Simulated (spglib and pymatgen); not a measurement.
Simulated powder pattern, Cu Kα, λ = 1.54184 Å (kinematic, ideal powder, no thermal factors, no anomalous dispersion; the 14 strongest lines at most, above 1 %, up to 2θ = 90°):

```tsv
2θ (°)	I/Imax (%)
18.76	29
26.66	100
38.05	32
42.75	14
47.07	44
54.91	21
58.55	7.2
62.06	20
68.76	7.0
71.99	3.3
75.16	23
81.39	3.3
84.45	4.1
87.51	12
```

Problem. To which candidate does the pattern belong?
A. CsTlF3, Fm-3m (No. 225), a = b = c = 9.5600 Å, α = β = γ = 90.00°
B. RbTlF3, Fm-3m (No. 225), a = b = c = 9.4591 Å, α = β = γ = 90.00°
C. TiTl2F6, P-3m1 (No. 164), a = b = 5.9191 Å, c = 4.7642 Å, α = β = 90.00°, γ = 120.00°
D. Rb3TlF6, Fm-3m (No. 225), a = b = c = 9.5005 Å, α = β = γ = 90.00°

Solution. B, RbTlF3, Fm-3m (No. 225), a = b = c = 9.4591 Å, α = β = γ = 90.00°

Other candidates: TiTl2F6, DFT-relaxed, Materials Project mp-10402; Rb3TlF6, DFT-relaxed, Materials Project mp-1113916; CsTlF3, DFT-relaxed, Materials Project mp-1078203.

Structure: Materials Project mp-1113914, relaxed with DFT. By spglib and pymatgen, symprec 0.01 Å.
